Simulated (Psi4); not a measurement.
C4H12BN (SMILES CBN(C)CC), singlet, at a GFN2-xTB geometry; PBE0/6-311G** in Psi4.

Here is a job for Psi4.
```
memory 2 GB

molecule {
0 1
B    -0.95011187    0.44083568   -0.87710389
H    -1.95620547   -0.16577801   -0.91549724
C    -0.60562734    1.50855554   -2.00381294
H     0.34159689    1.29091574   -2.49557504
H    -0.52232326    2.51469746   -1.59336848
H    -1.36736617    1.54549912   -2.77847991
N    -0.09434174    0.19485208    0.18336393
C     1.18035807    0.85241989    0.37311218
C    -0.36655582   -0.80827257    1.19464777
C     0.45651557   -2.08354255    1.00336678
H     2.01340992    0.18364791    0.13682934
H     1.28745730    1.17708210    1.41257593
H     1.24780367    1.72329607   -0.27136810
H    -0.16036133   -0.38854843    2.18786567
H    -1.42672212   -1.06157880    1.14616393
H     1.51822849   -1.89065606    1.13490286
H     0.15261385   -2.83229977    1.73041330
H     0.29467679   -2.47938223    0.00362682
}

set {
  basis 6-311g**
}

energy('pbe0')
print_variables()
```

The log (banner, timings and long lists left out):

```
   => Loading Basis Set <=

    Name: 6-311G**
    Role: ORBITAL
    Keyword: BASIS

         ---------------------------------------------------------
                                   SCF
               by Justin Turney, Rob Parrish, Andy Simmonett
                          and Daniel G. A. Smith
                              RKS Reference
         ---------------------------------------------------------

  ==> Geometry <==

    Molecular point group: c1
    Full point group: C1

    Geometry (in Angstrom), charge = 0, multiplicity = 1:

       Center              X                  Y                   Z               Mass
    ------------   -----------------  -----------------  -----------------  -----------------
         B           -0.922253547042     0.431134354492    -0.870228324762    11.009305360000
         H           -1.928347147042    -0.175479335508    -0.908621674762     1.007825032230
         C           -0.577769017042     1.498854214492    -1.996937374762    12.000000000000
         H            0.369455212958     1.281214414492    -2.488699474762     1.007825032230
         H           -0.494464937042     2.504996134492    -1.586492914762     1.007825032230
         H           -1.339507847042     1.535797794492    -2.771604344762     1.007825032230
         N           -0.066483417042     0.185150754492     0.190239495238    14.003074004430
         C            1.208216392958     0.842718564492     0.379987745238    12.000000000000
         C           -0.338697497042    -0.817973895508     1.201523335238    12.000000000000
         C            0.484373892958    -2.093243875508     1.010242345238    12.000000000000
         H            2.041268242958     0.173946584492     0.143704905238     1.007825032230
         H            1.315315622958     1.167380774492     1.419451495238     1.007825032230
         H            1.275661992958     1.713594744492    -0.264492534762     1.007825032230
         H           -0.132503007042    -0.398249755508     2.194741235238     1.007825032230
         H           -1.398863797042    -1.071280125508     1.153039495238     1.007825032230
         H            1.546086812958    -1.900357385508     1.141778425238     1.007825032230
         H            0.180472172958    -2.842001095508     1.737288865238     1.007825032230
         H            0.322535112958    -2.489083555508     0.010502385238     1.007825032230

  Running in c1 symmetry.

  Rotational constants: A =      0.21296  B =      0.06872  C =      0.05948 [cm^-1]
  Rotational constants: A =   6384.29559  B =   2060.30792  C =   1783.18829 [MHz]
  Nuclear repulsion =  239.647111437129496

  Charge       = 0
  Multiplicity = 1
  Electrons    = 48
  Nalpha       = 24
  Nbeta        = 24

  ==> Algorithm <==

  SCF Algorithm Type is DF.
  DIIS enabled.
  MOM disabled.
  Fractional occupation disabled.
  Guess Type is SAD.
  Energy threshold   = 1.00e-06
  Density threshold  = 1.00e-06
  Integral threshold = 1.00e-12

  ==> Primary Basis <==

  Basis Set: 6-311G**
    Blend: 6-311G**
    Number of shells: 96
    Number of basis functions: 180
    Number of Cartesian functions: 186
    Spherical Harmonics?: true
    Max angular momentum: 2

  ==> DFT Potential <==

   => LibXC <=

    Version 7.1.2
    S. Lehtola, C. Steigemann, M. J. T. Oliveira, and M. A. L. Marques,  SoftwareX 7, 1–5 (2018) (10.1016/j.softx.2017.11.002)

   => Composite Functional: PBE0 <=

    PBE0 Hyb-GGA Exchange-Correlation Functional

    C. Adamo and V. Barone,  J. Chem. Phys. 110, 6158 (1999) (10.1063/1.478522)
    M. Ernzerhof and G. E. Scuseria,  J. Chem. Phys. 110, 5029 (1999) (10.1063/1.478401)

    Deriv               =              1
    GGA                 =           TRUE
    Meta                =          FALSE

    Exchange Hybrid     =           TRUE
    MP2 Hybrid          =          FALSE

   => Exchange Functionals <=

    0.7500   Perdew, Burke & Ernzerhof

   => Exact (HF) Exchange <=

    0.2500               HF

[...]
  Using in-core AOs.

  ==> MemDFJK: Density-Fitted J/K Matrices <==

    J tasked:                   Yes
    K tasked:                   Yes
    wK tasked:                   No
    Algorithm:                 Core
    Schwarz Cutoff:           1E-12
    Mask sparsity (%):       5.6543
    Fitting Condition:        1E-10

   => Auxiliary Basis Set <=

  Basis Set: (6-311G** AUX)
    Blend: CC-PVTZ-JKFIT
    Number of shells: 270
    Number of basis functions: 834
    Number of Cartesian functions: 996
    Spherical Harmonics?: true
    Max angular momentum: 4

  Minimum eigenvalue in the overlap matrix is 2.0874297510E-03.
  Reciprocal condition number of the overlap matrix is 2.8184927019E-04.
    Using symmetric orthogonalization.

  ==> Pre-Iterations <==

  SCF Guess: Superposition of Atomic Densities via on-the-fly atomic UHF (no occupation information).

   -------------------------
    Irrep   Nso     Nmo
   -------------------------
     A        180     180
   -------------------------
    Total     180     180
   -------------------------

  ==> Iterations <==

                           Total Energy        Delta E     RMS |[F,P]|

   @DF-RKS iter SAD:  -238.27008700488858   -2.38270e+02   0.00000e+00
   @DF-RKS iter   1:  -238.49226152944701   -2.22175e-01   5.80875e-03 ADIIS/DIIS
   @DF-RKS iter   2:  -238.27777565086930    2.14486e-01   6.65552e-03 ADIIS/DIIS
   @DF-RKS iter   3:  -239.02822180851686   -7.50446e-01   1.19142e-03 ADIIS/DIIS
   @DF-RKS iter   4:  -239.04583084603595   -1.76090e-02   4.10173e-04 ADIIS/DIIS
   @DF-RKS iter   5:  -239.04812829378554   -2.29745e-03   6.07472e-05 DIIS
   @DF-RKS iter   6:  -239.04817939333284   -5.10995e-05   1.26802e-05 DIIS
   @DF-RKS iter   7:  -239.04818199353863   -2.60021e-06   4.12618e-06 DIIS
   @DF-RKS iter   8:  -239.04818226777539   -2.74237e-07   1.08685e-06 DIIS
   @DF-RKS iter   9:  -239.04818228654938   -1.87740e-08   2.40428e-07 DIIS
  Energy and wave function converged.

  ==> Post-Iterations <==

   Electrons on quadrature grid:
      Ntotal   =   48.0001452498 ; deviation = 1.452e-04

    Orbital Energies [Eh]
    ---------------------

    Doubly Occupied:

[...]
    Virtual:

[...]
    Final Occupation by Irrep:
              A
    DOCC [    24 ]
    NA   [    24 ]
    NB   [    24 ]

  @DF-RKS Final Energy:  -239.04818228654938

   => Energetics <=

    Nuclear Repulsion Energy =            239.6471114371294959
    One-Electron Energy =                -795.4172460611105180
    Two-Electron Energy =                 344.8027191413573860
    DFT Exchange-Correlation Energy =     -28.0807668039257763
    Empirical Dispersion Energy =           0.0000000000000000
    VV10 Nonlocal Energy =                  0.0000000000000000
    Total Energy =                       -239.0481822865493768

Computation Completed

Properties will be evaluated at   0.000000,   0.000000,   0.000000 [a0]

Properties computed using the SCF density matrix

 Multipole Moments:

 ------------------------------------------------------------------------------------
     Multipole            Electronic (a.u.)      Nuclear  (a.u.)        Total (a.u.)
 ------------------------------------------------------------------------------------

 L = 1.  Multiply by 2.5417464519 to convert [e a0] to [Debye]
 Dipole X            :         -2.0391912            2.5269407            0.4877494
 Dipole Y            :          0.7908752           -0.8799769           -0.0891017
 Dipole Z            :         -0.1539386            0.6236607            0.4697220
 Magnitude           :                                                    0.6829915

 ------------------------------------------------------------------------------------

  Variable Map:
  ----------------------------------------------------------------------------
[...]
  Array Variable Map:
  ----------------------------------------------------------------------------
[...]
[...]
```
